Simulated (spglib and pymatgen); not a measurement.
Space group Cmcm (No. 63); a = 3.622 Å, b = 11.491 Å, c = 11.315 Å, α = 90.00°, β = 90.00°, γ = 90.00°

| atom | site | symmetry | x | y | z |
|---|---|---|---|---|---|
| La | 4c | m2m | 0.0000 | 0.6643 | 0.2500 |
| Co | 8f | m.. | 0.0000 | 0.0497 | 0.6480 |
| Co | 8f | m.. | 0.0000 | 0.3034 | 0.0671 |
| Co | 4b | 2/m.. | 0.0000 | 0.5000 | 0.0000 |
| P | 4c | m2m | 0.0000 | 0.3829 | 0.2500 |
| P | 8f | m.. | 0.0000 | 0.1184 | 0.0350 |

**Question.** Which lines does a powder of this crystal give with Cu Kα radiation (λ = 1.54184 Å)?

**Answer.** Simulated powder pattern, Cu Kα, λ = 1.54184 Å (kinematic, ideal powder, no thermal factors, no anomalous dispersion; the 30 strongest lines at most, above 1 %, up to 2θ = 90°):

```csv
2θ (°),d (Å),I/Imax (%),hkl
26.99,3.304,18,(111)
28.30,3.153,40,(023)
31.63,2.829,15,(004)
32.15,2.784,35,(041)
34.07,2.632,61,(130)
35.00,2.563,13,(131)
35.03,2.561,15,(042)
35.23,2.548,100,(113)
37.70,2.386,68,(132)
39.43,2.285,30,(043)
41.25,2.189,64,(114)
41.85,2.158,9.7,(133)
42.95,2.106,13,(025)
46.81,1.941,32,(150)
47.47,1.915,7.8,(060)
49.67,1.836,19,(152)
50.38,1.811,52,(200)
50.97,1.792,27,(026)
53.07,1.726,20,(153)
53.67,1.708,12,(063)+(221)
55.52,1.655,14,(116)
58.17,1.586,9.6,(064)
58.80,1.570,10,(223)
60.39,1.533,27,(136)
61.03,1.518,10,(241)
62.67,1.482,14,(171)
63.11,1.473,13,(155)
63.55,1.464,8.1,(117)
65.79,1.419,13,(243)
74.49,1.274,16,(226)
```

Structure: Materials Project mp-9552, relaxed with DFT. Analysis: spglib and pymatgen, 0.01 Å.
